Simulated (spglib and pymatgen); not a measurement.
```cif
data_Ag4Br24Cs8Tl4
_chemical_formula_sum 'Cs8 Tl4 Ag4 Br24'
_space_group_name_H-M_alt 'Fm-3m'
_space_group_IT_number 225
_space_group_name_Hall '-F 4 2 3'
_cell_length_a 11.14838
_cell_length_b 11.14838
_cell_length_c 11.14838
_cell_angle_alpha 90.000
_cell_angle_beta 90.000
_cell_angle_gamma 90.000
loop_
_atom_site_label
_atom_site_type_symbol
_atom_site_symmetry_multiplicity
_atom_site_Wyckoff_symbol
_atom_site_fract_x
_atom_site_fract_y
_atom_site_fract_z
_atom_site_occupancy
Cs1 Cs 8 c 0.25000 0.25000 0.25000 1
Tl1 Tl 4 a 0.00000 0.00000 0.00000 1
Ag1 Ag 4 b 0.50000 0.50000 0.50000 1
Br1 Br 24 e 0.00000 0.00000 0.25146 1
```

Question: With the formal charges Cs +1, Tl +3, Ag +1, Br -1, give the electrostatic site potentials and the Ewald energy per formula unit.

Answer: Ewald energy -68.18 eV per Cs2TlAgBr6 (-6579 kJ/mol). Potentials: Cs (8c) -6.96 V, Tl (4a) -20.36 V, Ag (4b) -11.61 V, Br (24e) 8.29 V (zero of potential: the cell average). This is the point-charge term alone, without repulsion, polarisation or covalency.

Coordinates from mp-1113444 of the Materials Project (computed, not measured). By spglib and pymatgen, symprec 0.01 Å.
